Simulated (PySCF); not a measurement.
Gas-phase reaction: SiCl + 3 H + 2 SiCl4 = 3 SiHCl3

Energies from PySCF (xtb for GFN2), thermal terms from the rigid-rotor harmonic-oscillator model, ideal gas at 1 bar. Table values come from the NASA 1993 polynomials. After a fit of one offset per element over all species, the range-separated, M06-2X, PBE0/def2-QZVP and CCSD(T)/def2-TZVPP enthalpies, where run, lie to one side of the table for SiCl (-55 kJ/mol): a fault of the table's entry, another state or a shared error of the levels is possible; this was not checked at source. † marks an energy on the PBE0/def2-TZVP geometry and frequencies; other levels use their own. CCSD(T) freezes the core. Open shells (unrestricted): SiCl (multiplicity 2, electronic degeneracy 4), H (multiplicity 2); the rest are closed-shell singlets. GFN2 has no spin-polarisation term. Spin-orbit splitting is ignored; it lowers the true energy and changes the entropy of SiCl. B3LYP is the form with VWN-RPA correlation. For this reaction the table lies outside the span of B3LYP, CCSD(T), M06-2X, MP2, PBE0, r2SCAN, ωB97M-V, ωB97X-V in their largest bases here; which side is off was not settled. CCSD(T) isn't extrapolated to the basis-set limit; its ΔH°(298 K) is -905.1 kJ in def2-SVP and -946.1 kJ in def2-TZVPP. The harmonic model lacks anharmonicity and excited electronic states, which grow with temperature; levels with a mode under 35 cm⁻¹ are left out. The table's entry may be an old estimate for SiCl, SiCl4, SiHCl3 (not checked at source).

```
level              ΔH°(298 K), kJ  minus table  ΔG°(1600 K), kJ
-----------------  --------------  -----------  ---------------
table                     -1015.5            -           -489.1
B3LYP/def2-TZVP†           -948.0         67.5           -422.1
CCSD(T)/def2-SVP†          -905.1        110.4           -379.3
GFN2-xTB                  -1188.6       -173.1           -663.4
HF/def2-TZVP†              -782.4        233.1           -256.6
PBE/def2-TZVP†             -910.1        105.4           -384.3
PBE0/def2-QZVP†            -928.6         86.9           -402.8
PBE0/def2-SVP†             -913.8        101.7           -388.0
```
